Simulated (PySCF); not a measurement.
Al(H)2(iPr) (C3H9Al), SMILES C[CH](C)[AlH2]. The structure is a stationary point at PBE-D3(BJ)/def2-SVP. The structure was generated by enumeration; whether it is a known compound was not checked.

Computed equilibrium geometry at PBE-D3(BJ)/def2-SVP (PySCF confirms it by a frequency run) as a Z-matrix, and its point group:
point group Cs.
```
C
H 1 1.1213
C 1 1.5384 2 107.31
H 3 1.1098 1 112.48 2 -59.92
H 3 1.1115 4 106.99 1 122.84
H 3 1.1134 4 107.33 5 114.00
C 1 1.5384 2 107.31 3 120.70
H 7 1.1098 1 112.48 2 59.92
H 7 1.1115 8 106.99 1 -122.84
H 7 1.1134 8 107.33 9 -114.00
Al 1 1.9867 2 101.47 3 -119.65
H 11 1.6075 1 120.34 2 88.46
H 11 1.6075 12 119.26 4 -179.31
```
Charge 0, spin multiplicity 1.
